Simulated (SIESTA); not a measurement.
Worked example: self-consistent single point of a (001) slab of TiAl (cut from a parent of space group no. 123; 4 atoms in the cell) in SIESTA.

Computed with GGA PBEsol, numerical atomic orbitals DZP, PseudoDojo PBEsol standard norm-conserving potentials (rewritten from UPF to PSML) in SIESTA.

```
CELL_PARAMETERS angstrom
      2.86106     0.00000     0.00000
      0.00000     2.86106     0.00000
      0.00000     0.00000    20.09960
ATOMIC_POSITIONS crystal
  Ti 0.50000 0.50000 0.34827
  Ti 0.50000 0.50000 0.55058
  Al 0.00000 0.00000 0.44942
  Al 0.00000 0.00000 0.65173
```

Reference input (self-consistent single point, DFT, GGA PBE, numerical atomic orbitals DZP, PseudoDojo PBE standard norm-conserving potentials (rewritten from UPF to PSML)): XC.functional = GGA; XC.authors = PBE; potentials = PseudoDojo PBE standard; PAO.BasisSize = DZP; PAO.EnergyShift = 0.01 Ry; MeshCutoff = 400 Ry; kgrid.MonkhorstPack = 8 8 1; OccupationFunction = FD; ElectronicTemperature = 50 meV; MaxSCFIterations = 150; SCF.Mixer.Method = Pulay; SCF.Mixer.Weight = 0.25. This run's input differs from it in these lines:

```diff
@@ -1,2 +1,2 @@
-# files in the folder: Ti.psml Al.psml (PseudoDojo PBE standard)
+# files in the folder: Ti.psml Al.psml (PseudoDojo PBEsol standard)
 SystemName  AlTi
@@ -25,3 +25,3 @@
 XC.functional                GGA
-XC.authors                   PBE
+XC.authors                   PBEsol
 PAO.BasisSize                DZP
```

The program printed (abridged):

```
        iscf     Eharris(eV)        E_KS(eV)     FreeEng(eV)     dDmax    Ef(eV) dHmax(eV)
   scf:    1    -3298.708584    -3337.892412    -3337.927208  1.782359 -4.123454 22.137869
   scf:    2      443.080245    -2148.373607    -2148.397783  1.565056 -5.590193237.341533
   scf:    3    -3349.281209    -3349.230870    -3349.281567  1.546356 -4.030782  8.155859
   scf:    4    -3347.773821    -3350.111023    -3350.151629  0.115252 -4.394476  5.815715
   scf:    5    -3350.035140    -3350.598472    -3350.645344  0.098751 -4.247204  4.707118
   [... 7 lines left out ...]
   scf:   13    -3351.048042    -3351.048050    -3351.097631  0.000442 -4.377553  0.002383
   scf:   14    -3351.048056    -3351.048053    -3351.097631  0.000107 -4.377568  0.000860
   scf:   15    -3351.048056    -3351.048055    -3351.097631  0.000084 -4.377609  0.001009
   scf:   16    -3351.048055    -3351.048055    -3351.097631  0.000010 -4.377678  0.000277
SCF Convergence by DM+H criterion
max |DM_out - DM_in|         :     0.0000101103
max |H_out - H_in|      (eV) :     0.0002771484
SCF cycle converged after 16 iterations

Using DM_out to compute the final energy and forces

siesta: E_KS(eV) =            -3351.0481

siesta: E_KS - E_eggbox =     -3351.0481

siesta: Atomic forces (eV/Ang):
     1    0.000000    0.000000    0.705965
     2   -0.000000   -0.000000    0.324650
     3    0.000000    0.000000   -0.437021
     4   -0.000000   -0.000000   -0.594825
   Tot    0.000000    0.000000   -0.001231
   Max    0.705965
   Res    0.309379    sqrt( Sum f_i^2 / 3N )
   Max    0.705965    constrained

Stress tensor Voigt[x,y,z,yz,xz,xy] (kbar):       48.49       48.49       31.11        0.00        0.00        0.00
(Free)E + p*V (eV/cell)    -3355.4822
   [... lines left out ...]
siesta: FreeEng =     -3351.097631
siesta: Cell volume =        164.528809 Ang**3
siesta:         -42.69690851        -32.33303150  kBar
   [... lines left out ...]

mulliken: Qtot =       30.000

Mulliken Atomic Populations:
Atom #   charge [q] valence [e]  Species
     1     0.244371   11.755629  Ti
     2     0.363251   11.636749  Ti
     3    -0.438276    3.438276  Al
     4    -0.169346    3.169346  Al
 Total     0.000000

siesta: Electric dipole (a.u.)  =   -0.000000   -0.000000   -0.070013
siesta: Electric dipole (Debye) =   -0.000000   -0.000000   -0.177955
```

The run converged in 16 iterations. Against the reference run the largest force goes from 0.555 to 0.706 eV/Å.

The starting cell comes from a database of computed structures (which also holds hypothetical and non-ambient phases and stackings), without a prior relaxation at this level. The slab is cut from that crystal, and its faces are unrelaxed. Its lattice was rescaled in the plane by a random factor within 2.5 % of one. Spin polarisation is off. Values carry the incompleteness of an atom-centred basis.

Cost on one core of a shared machine: roughly 70 s.
